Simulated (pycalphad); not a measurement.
All values are pycalphad results on the COST 507 light-alloy database (1999) (1 atm), not direct measurements. The data set is of 1999 and partly superseded. Phase fractions are per mole of atoms.

Question: Give the equilibrium state of Al-24.6Cr (at.%) at 1090 K.

Answer: 
```
T = 1090.00 K, P = 101325 Pa, N = 1 mol of atoms
G = -61052 J/mol, H = 5251 J/mol, S = 60.83 J/(mol K)  (SER reference)
chemical potentials (J/mol): Al -56195, Cr -75938
phase             fraction      x(Al)      x(Cr)
AL4CR               0.5729     0.8000     0.2000
AL9CR4_L            0.4271     0.6923     0.3077
```

Question: Give the equilibrium state of Al-24.6Cr (at.%) at 1330 K.

Answer: AL9CR4_L, fraction 0.594, with 30.8 Cr at.%; liquid, fraction 0.406, with 15.6 Cr at.%.

Database names, with the compositions (at.%) that they take in these runs: AL9CR4_L: Al 69 Cr 31; AL4CR: Al 80 Cr 20.
